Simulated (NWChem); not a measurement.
|  | SMILES | formula | geometry optimised at |
|---|---|---|---|
| A | Cl[Si@H]1CO[SiH2]1 | CH5ClOSi2 | PBE-D3(BJ)/def2-SVP |
| B | O=CC1O[SiH2]O1 | C2H4O3Si | PBE0/def2-SVP |
| C | O[SiH](O)CF | CH5FO2Si | PBE0/def2-SVP |
| D | C=CCCC | C5H10 | PBE0/def2-SVP |

Q: Rank by dipole moment, lowest first, as NWChem gives it at B3LYP/6-31G*. Flexible species stand in one conformer each, which need not be the lowest.

A: D (0.35 D), A (0.91 D), C (1.78 D), B (3.27 D)
